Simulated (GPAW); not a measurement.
**1T-GeClBr monolayer: work function by functional and basis**

How far do functional and basis move the work function of 1T-GeClBr monolayer? Where a layer proves gapped, the work function hangs on where the smearing puts the Fermi level, and the band edges take its place.

Program: GPAW 26.7.0. Level of theory: GPAW, PAW setups; layer in a repeated cell with vacuum, relaxation of atoms and in-plane cell, in the first sound run; inputs show where later runs differ. Results are calculated unless marked as measured.

This is a report of a sequence of runs, with most program output left out.

### Step 1. Starting point

The cell holds 3 atoms: 1 Br, 1 Ge and 1 Cl. Its edges and angles: a = 3.164 Å, b = 3.164 Å, c = 16.684 Å, α = 90.0°, β = 90.0°, γ = 120.0°. Vacuum lies along c.

### Step 2. Relaxing the atoms

The atoms are relaxed first, since the surface dipole, and with it the work function, follows the positions of the outer layers.

Input file run.py:

```python
import json
import numpy as np
from ase import Atoms
from ase.filters import FrechetCellFilter
from ase.optimize import BFGS
from gpaw import GPAW, PW

slab = Atoms(
    ['Br', 'Ge', 'Cl'],
    positions=[
        [1.58182, 0.91326, 7.00000],
        [0.00000, 0.00000, 8.49445],
        [-0.00000, 1.82653, 9.68449]],
    cell=[[3.16364, 0.0, 0.0], [-1.58182, 2.73979, 0.0], [0.0, 0.0, 16.6845]],
    pbc=[True, True, True])

slab.calc = GPAW(mode=PW(600), xc='PBE', kpts={'size': (12, 12, 1), 'gamma': True},
                 occupations={'name': 'fermi-dirac', 'width': 0.05}, nbands='200%',
                 convergence={'density': 1e-05}, maxiter=200,
                 symmetry={'tolerance': 1e-3}, txt='slab.txt')
result = {}
# The in-plane cell is free; stress needs a cell that repeats along all three vectors
path = []
opt = BFGS(FrechetCellFilter(slab, mask=[1, 1, 0, 0, 0, 1]), maxstep=0.2)
opt.attach(lambda: path.append((slab.get_potential_energy(), slab.positions.tolist(), slab.get_forces().tolist())))
result['relaxed'] = bool(opt.run(fmax=0.02, steps=45))
result['path'] = path
result['cell'] = slab.cell.tolist()
print('in-plane lattice', slab.cell.cellpar().round(4)[[0, 1, 5]])
energy = slab.get_potential_energy()
fermi = slab.calc.get_fermi_level()
v = slab.calc.get_electrostatic_potential().mean((0, 1)) - fermi
n = slab.calc.get_pseudo_density().mean((0, 1))
L = slab.cell[2, 2]
z = np.arange(len(v)) * L / len(v)
low, high = slab.positions[:, 2].min(), slab.positions[:, 2].max()
below, above = np.interp([low - 4.8, high + 4.8], z, v)
slopes = [np.interp(x, z, np.gradient(v, z)) for x in (low - 4.8, high + 4.8)]
eps = np.array([[slab.calc.get_eigenvalues(k, s) for k in range(len(slab.calc.get_ibz_k_points()))]
                for s in range(slab.calc.get_number_of_spins())]) - fermi
top, bottom = eps[eps < 0].max(), eps[eps > 0].min()
dipole = slab.get_dipole_moment()[2]
print(f'energy {energy:.4f} eV, Fermi level {fermi:.4f} eV, dipole {dipole:.5f} e A')
print(f'potential 4.8 A off the faces, from the Fermi level: lower {below:.4f} eV, upper {above:.4f} eV')
print(f'slope of the potential there: lower {slopes[0]:.5f}, upper {slopes[1]:.5f} eV/A')
print(f'nearest levels on the mesh: {top:.4f} and {bottom:.4f} eV')
print('magnetic moment', round(slab.get_magnetic_moment(), 3))
result.update(energy=energy, fermi=fermi, dipole=dipole, below=below, above=above, slopes=slopes, edges=[top, bottom],
              z=z.tolist(), v=v.tolist(), n=n.tolist(), positions=slab.positions.tolist(),
              forces=slab.get_forces(apply_constraint=False).tolist(), moments=slab.get_magnetic_moments().tolist())
json.dump(result, open('result.json', 'w'))
```

Launch:

```
> OMP_NUM_THREADS=1 OPENBLAS_NUM_THREADS=1 python run.py
```

Elapsed: 7.5 min, on 1 thread of Intel Xeon Platinum 8488C (Sapphire Rapids), shared host; peak memory 0.4 GiB.

Numbers from this step:

- dipole along the normal: -0.02921 e·Å
- levels nearest the Fermi level on the mesh: -1.235, 1.307 eV from the Fermi level

Electrostatic potential energy of an electron (without an applied field's), less the Fermi level, planar mean against z:

```tsv
z (Å)	electrostatic potential energy of an electron (without an applied field's), less the Fermi level, planar mean (eV)
0.0	5.60
0.5	5.59
1.0	5.58
1.5	5.56
2.0	5.55
2.5	5.54
3.0	5.53
3.5	5.52
4.0	5.50
4.5	5.47
5.0	5.36
5.5	4.85
6.0	2.46
6.5	-5.95
7.0	-9.19
7.5	-2.05
8.0	-4.43
8.5	-10.4
9.0	-3.76
9.5	-4.77
10.0	-9.38
10.5	1.38
11.0	4.90
11.5	5.56
12.0	5.68
12.5	5.69
13.0	5.68
13.5	5.67
14.0	5.66
14.5	5.65
15.0	5.64
15.5	5.63
16.0	5.62
16.5	5.60
```

Pseudo valence density, planar mean against z:

```tsv
z (Å)	pseudo valence density, planar mean (e/Å³)
3.0	1.2e-5
3.5	6.1e-5
4.0	2.9e-4
4.5	0.00142
5.0	0.00713
5.5	0.0358
6.0	0.153
6.5	0.290
7.0	0.301
7.5	0.283
8.0	0.232
8.5	0.0213
9.0	0.272
9.5	0.372
10.0	0.336
10.5	0.226
11.0	0.0533
11.5	0.00970
12.0	0.00178
12.5	3.4e-4
13.0	6.8e-5
13.5	1.4e-5
```

The relaxation lowered the energy of the cell by 5.67 eV (energies extrapolated to zero smearing; the optimiser's log prints free energies). The largest force left on a free atom is 0.0037 eV/Å.

### Step 3. The slab's potential

The work function is the vacuum plateau of the electrostatic potential less the Fermi level; a dipole layer lets the two faces have plateaus of their own.

This step: GPAW, PAW setups; slab in vacuum (GPAW 26.7.0).

The cell differs from the one that the last finished run ended in (c 16.684 → 17.076 Å).

run.py, as its differences from that of step 2:

```diff
@@ -3,4 +3,2 @@
 from ase import Atoms
-from ase.filters import FrechetCellFilter
-from ase.optimize import BFGS
 from gpaw import GPAW, PW
@@ -10,21 +8,14 @@
     positions=[
-        [1.58182, 0.91326, 7.00000],
-        [0.00000, 0.00000, 8.49445],
-        [-0.00000, 1.82653, 9.68449]],
-    cell=[[3.16364, 0.0, 0.0], [-1.58182, 2.73979, 0.0], [0.0, 0.0, 16.6845]],
-    pbc=[True, True, True])
+        [1.99614, 1.15247, 7.00000],
+        [0.00000, -0.00000, 8.64695],
+        [0.00000, 2.30495, 10.07576]],
+    cell=[[3.99229, -0.0, 0.0], [-1.99614, 3.45742, 0.0], [0.0, 0.0, 17.0758]],
+    pbc=[True, True, False])
 
-slab.calc = GPAW(mode=PW(600), xc='PBE', kpts={'size': (12, 12, 1), 'gamma': True},
+slab.calc = GPAW(mode=PW(400), xc='PBE', kpts={'size': (12, 12, 1), 'gamma': True},
                  occupations={'name': 'fermi-dirac', 'width': 0.05}, nbands='200%',
                  convergence={'density': 1e-05}, maxiter=200,
+                 poissonsolver={'dipolelayer': 'xy'},
                  symmetry={'tolerance': 1e-3}, txt='slab.txt')
 result = {}
-# The in-plane cell is free; stress needs a cell that repeats along all three vectors
-path = []
-opt = BFGS(FrechetCellFilter(slab, mask=[1, 1, 0, 0, 0, 1]), maxstep=0.2)
-opt.attach(lambda: path.append((slab.get_potential_energy(), slab.positions.tolist(), slab.get_forces().tolist())))
-result['relaxed'] = bool(opt.run(fmax=0.02, steps=45))
-result['path'] = path
-result['cell'] = slab.cell.tolist()
-print('in-plane lattice', slab.cell.cellpar().round(4)[[0, 1, 5]])
 energy = slab.get_potential_energy()
```

Wall time 15 s (1 thread); peak memory 0.21 GiB.

This step gave:

- dipole along the normal: -0.02119 e·Å
- levels nearest the Fermi level on the mesh: -1.601, 0.9413 eV from the Fermi level
- upper work function: 5.378 eV
- lower work function: 5.093 eV
- upper ionisation energy: 6.979 eV

The electrostatic potential energy of an electron (without an applied field's), less the Fermi level, planar mean by z:

```tsv
z (Å)	electrostatic potential energy of an electron (without an applied field's), less the Fermi level, planar mean (eV)
0.0	5.24
0.5	5.09
1.0	5.09
1.5	5.09
2.0	5.09
2.5	5.09
3.0	5.09
3.5	5.09
4.0	5.09
4.5	5.08
5.0	5.02
5.5	4.74
6.0	3.38
6.5	-2.48
7.0	-10.7
7.5	-4.35
8.0	-2.68
8.5	-9.87
9.0	-6.74
9.5	-3.09
10.0	-10.5
10.5	-2.25
11.0	3.86
11.5	5.09
12.0	5.32
12.5	5.37
13.0	5.38
13.5	5.38
14.0	5.38
14.5	5.38
15.0	5.38
15.5	5.38
16.0	5.38
16.5	5.38
```

The pseudo valence density, planar mean by z:

z (Å), pseudo valence density, planar mean (e/Å³) and a bar from the least value:
```
     0.00      0.000 
     0.64      0.000 
     1.07      0.000 
     1.71      0.000 
     2.35      0.000 
     2.99      0.000 
     3.42      0.000 
     4.06      0.000 
     4.70      0.001 
     5.34      0.011 #
     5.76      0.045 ####
     6.40      0.237 ###################
     7.04      0.282 ######################
     7.47      0.320 #########################
     8.11      0.241 ###################
     8.75      0.042 ###
     9.39      0.309 ########################
     9.82      0.379 ##############################
    10.46      0.323 ##########################
    11.10      0.068 #####
    11.53      0.016 #
    12.17      0.002 
    12.81      0.000 
    13.45      0.000 
    13.87      0.000 
    14.51      0.000 
    15.15      0.000 
    15.80      0.000 
    16.22      0.000 
    16.86      0.000
```

The layer is gapped, so the Fermi level lies somewhere inside the gap, set by smearing and numerics, and these work functions are no property of the material; the band edges below the vacuum level are. The potential is flat to 1.5e-4 eV/Å where it is read, so the vacuum is wide enough.

### Step 4. Self-consistent run: xc = "revPBE"

The same geometry under revPBE, to see how far the functional moves the levels against the vacuum.

run.py, as its differences from that of step 3:

```diff
@@ -14,3 +14,3 @@
 
-slab.calc = GPAW(mode=PW(400), xc='PBE', kpts={'size': (12, 12, 1), 'gamma': True},
+slab.calc = GPAW(mode=PW(400), xc='revPBE', kpts={'size': (12, 12, 1), 'gamma': True},
                  occupations={'name': 'fermi-dirac', 'width': 0.05}, nbands='200%',
```

The job ended after 16 s (1 thread; peak memory 0.21 GiB).

Numbers from this step:

| Quantity | Value |
| --- | --- |
| dipole along the normal | -0.02111 e·Å |
| levels nearest the Fermi level on the mesh | -1.660, 0.9517 eV from the Fermi level |
| upper work function | 5.220 eV |
| lower work function | 4.937 eV |
| upper ionisation energy | 6.880 eV |

The electrostatic potential energy of an electron (without an applied field's), less the Fermi level, planar mean by z:

z (Å), electrostatic potential energy of an electron (without an applied field's), less the Fermi level, planar mean (eV) and a bar from the least value:
```
        0        5.1 ##############################
        1        4.9 #############################
        2        4.9 #############################
        3        4.9 #############################
        4        4.9 #############################
        5        4.9 #############################
        6        3.2 ##########################
        7      -10.8 
        8       -2.8 ###############
        9       -6.9 #######
       10      -10.6 
       11        3.7 ###########################
       12        5.2 ##############################
       13        5.2 ##############################
       14        5.2 ##############################
       15        5.2 ##############################
       16        5.2 ##############################
```

Pseudo valence density, planar mean against z:

```tsv
z (Å)	pseudo valence density, planar mean (e/Å³)
3	6.4e-6
4	1.7e-4
5	0.00407
6	0.0939
7	0.283
8	0.245
9	0.208
10	0.342
11	0.0976
12	0.00332
13	1.2e-4
14	5.5e-6
```

Force by atom:

```tsv
atom	x (eV/Å)	y (eV/Å)	z (eV/Å)	size
Br1	0.000	0.000	-0.127	0.127
Ge2	0.000	0.000	0.006	0.006
Cl3	0.000	0.000	0.121	0.121
```

The highest filled level lies 1.66 eV under the Fermi level, so the ionisation energy from the upper face is 5.220 + 1.66 = 6.880 eV, against 6.979 eV in the base run.

### Step 5. Self-consistent run: xc = "vdW-DF2"

The same geometry under vdW-DF2, to see how far the functional moves the levels against the vacuum (the van der Waals functionals take revPBE setups).

run.py, as its differences from that of step 4:

```diff
@@ -14,3 +14,3 @@
 
-slab.calc = GPAW(mode=PW(400), xc='revPBE', kpts={'size': (12, 12, 1), 'gamma': True},
+slab.calc = GPAW(mode=PW(400), xc='vdW-DF2', kpts={'size': (12, 12, 1), 'gamma': True},
                  occupations={'name': 'fermi-dirac', 'width': 0.05}, nbands='200%',
```

Elapsed: 25 s, on 1 thread; peak memory 0.38 GiB.

Numbers from this step:

- dipole along the normal: -0.02213 e·Å
- levels nearest the Fermi level on the mesh: -1.545, 0.9623 eV from the Fermi level
- upper work function: 5.904 eV
- lower work function: 5.607 eV
- upper ionisation energy: 7.449 eV

The electrostatic potential energy of an electron (without an applied field's), less the Fermi level, planar mean by z:

```tsv
z (Å)	electrostatic potential energy of an electron (without an applied field's), less the Fermi level, planar mean (eV)
0.0	5.76
0.5	5.61
1.0	5.61
1.5	5.61
2.0	5.61
2.5	5.61
3.0	5.61
3.5	5.61
4.0	5.60
4.5	5.59
5.0	5.52
5.5	5.20
6.0	3.76
6.5	-2.18
7.0	-10.5
7.5	-4.22
8.0	-2.61
8.5	-9.80
9.0	-6.64
9.5	-2.91
10.0	-10.2
10.5	-1.89
11.0	4.29
11.5	5.58
12.0	5.84
12.5	5.89
13.0	5.90
13.5	5.90
14.0	5.90
14.5	5.90
15.0	5.90
15.5	5.90
16.0	5.90
16.5	5.90
```

The highest filled level lies 1.55 eV under the Fermi level, so the ionisation energy from the upper face is 5.904 + 1.55 = 7.449 eV, against 6.979 eV in the base run.

### Step 6. Self-consistent run: xc = "RPBE"

The same geometry under RPBE, to see how far the functional moves the levels against the vacuum.

run.py, as its differences from that of step 5:

```diff
@@ -14,3 +14,3 @@
 
-slab.calc = GPAW(mode=PW(400), xc='vdW-DF2', kpts={'size': (12, 12, 1), 'gamma': True},
+slab.calc = GPAW(mode=PW(400), xc='RPBE', kpts={'size': (12, 12, 1), 'gamma': True},
                  occupations={'name': 'fermi-dirac', 'width': 0.05}, nbands='200%',
```

Wall time 15 s (1 thread); peak memory 0.21 GiB.

This step gave:

* dipole along the normal: -0.02121 e·Å
* levels nearest the Fermi level on the mesh: -1.664, 0.9653 eV from the Fermi level
* upper work function: 5.221 eV
* lower work function: 4.936 eV
* upper ionisation energy: 6.885 eV

Electrostatic potential energy of an electron (without an applied field's), less the Fermi level, planar mean against z:

```tsv
z (Å)	electrostatic potential energy of an electron (without an applied field's), less the Fermi level, planar mean (eV)
0.0	5.08
0.5	4.94
1.0	4.94
1.5	4.94
2.0	4.94
2.5	4.94
3.0	4.94
3.5	4.94
4.0	4.93
4.5	4.92
5.0	4.86
5.5	4.58
6.0	3.22
6.5	-2.64
7.0	-10.9
7.5	-4.53
8.0	-2.88
8.5	-10.1
9.0	-6.95
9.5	-3.28
10.0	-10.6
10.5	-2.42
11.0	3.70
11.5	4.93
12.0	5.16
12.5	5.21
13.0	5.22
13.5	5.22
14.0	5.22
14.5	5.22
15.0	5.22
15.5	5.22
16.0	5.22
16.5	5.22
```

The highest filled level lies 1.66 eV under the Fermi level, so the ionisation energy from the upper face is 5.221 + 1.66 = 6.885 eV, against 6.979 eV in the base run.

### Step 7. Self-consistent run: xc = "LDA"

The same geometry under LDA, to see how far the functional moves the levels against the vacuum.

run.py, as its differences from that of step 6:

```diff
@@ -14,3 +14,3 @@
 
-slab.calc = GPAW(mode=PW(400), xc='RPBE', kpts={'size': (12, 12, 1), 'gamma': True},
+slab.calc = GPAW(mode=PW(400), xc='LDA', kpts={'size': (12, 12, 1), 'gamma': True},
                  occupations={'name': 'fermi-dirac', 'width': 0.05}, nbands='200%',
```

Wall time 14 s (1 thread); peak memory 0.21 GiB.

This step gave:

| Item | Value |
| --- | --- |
| dipole along the normal | -0.02032 e·Å |
| levels nearest the Fermi level on the mesh | -1.464, 0.9312 eV from the Fermi level |
| upper work function | 5.753 eV |
| lower work function | 5.480 eV |
| upper ionisation energy | 7.217 eV |

Table of electrostatic potential energy of an electron (without an applied field's), less the Fermi level, planar mean by z:

```tsv
z (Å)	electrostatic potential energy of an electron (without an applied field's), less the Fermi level, planar mean (eV)
0	5.62
1	5.48
2	5.48
3	5.48
4	5.48
5	5.41
6	3.77
7	-10.2
8	-2.19
9	-6.24
10	-10.1
11	4.23
12	5.70
13	5.75
14	5.75
15	5.75
16	5.75
```

The highest filled level lies 1.46 eV under the Fermi level, so the ionisation energy from the upper face is 5.753 + 1.46 = 7.217 eV, against 6.979 eV in the base run.

### Step 8. OptPBE vdW: xc = "optPBE-vdW"

The same geometry under optPBE-vdW, to see how far the functional moves the levels against the vacuum (the van der Waals functionals take revPBE setups).

run.py, as its differences from that of step 7:

```diff
@@ -14,3 +14,3 @@
 
-slab.calc = GPAW(mode=PW(400), xc='LDA', kpts={'size': (12, 12, 1), 'gamma': True},
+slab.calc = GPAW(mode=PW(400), xc='optPBE-vdW', kpts={'size': (12, 12, 1), 'gamma': True},
                  occupations={'name': 'fermi-dirac', 'width': 0.05}, nbands='200%',
```

The job ended after 24 s (1 thread; peak memory 0.38 GiB).

Numbers from this step:

```
dipole along the normal                    : -0.02061 e·Å
levels nearest the Fermi level on the mesh : -1.661, 0.9487 eV from the Fermi level
upper work function                        : 5.548 eV
lower work function                        : 5.271 eV
upper ionisation energy                    : 7.210 eV
```

The electrostatic potential energy of an electron (without an applied field's), less the Fermi level, planar mean by z:

```tsv
z (Å)	electrostatic potential energy of an electron (without an applied field's), less the Fermi level, planar mean (eV)
0	5.41
1	5.27
2	5.27
3	5.27
4	5.27
5	5.19
6	3.49
7	-10.7
8	-2.72
9	-6.77
10	-10.4
11	3.97
12	5.48
13	5.55
14	5.55
15	5.55
16	5.55
```

The highest filled level lies 1.66 eV under the Fermi level, so the ionisation energy from the upper face is 5.548 + 1.66 = 7.210 eV, against 6.979 eV in the base run.

### Step 9. Real-space grid: mode = "fd"

A real-space grid is a second complete basis, so it checks the plane-wave result.

run.py, as its differences from that of step 8:

```diff
@@ -3,3 +3,3 @@
 from ase import Atoms
-from gpaw import GPAW, PW
+from gpaw import GPAW
 
@@ -14,3 +14,3 @@
 
-slab.calc = GPAW(mode=PW(400), xc='optPBE-vdW', kpts={'size': (12, 12, 1), 'gamma': True},
+slab.calc = GPAW(mode='fd', h=0.18, xc='PBE', kpts={'size': (12, 12, 1), 'gamma': True},
                  occupations={'name': 'fermi-dirac', 'width': 0.05}, nbands='200%',
```

It took 69 s on 1 thread; peak memory 0.47 GiB.

This step gave:

* dipole along the normal: -0.02169 e·Å
* levels nearest the Fermi level on the mesh: -1.567, 0.9747 eV from the Fermi level
* upper work function: 5.411 eV
* lower work function: 5.127 eV
* upper ionisation energy: 6.978 eV

The highest filled level lies 1.57 eV under the Fermi level, so the ionisation energy from the upper face is 5.411 + 1.57 = 6.978 eV, against 6.979 eV in the base run.

[end of part 1 of 2]

[Logs are printed without paths, hosts, clocks, repeated set-up lines and the standing remarks that a program may print on its own settings, such as how far it seeks lower states.]

[Hosts, paths, dates, database ids (printed as entryN), source tags and the programs' standing remarks are cut or masked in the printed files.]
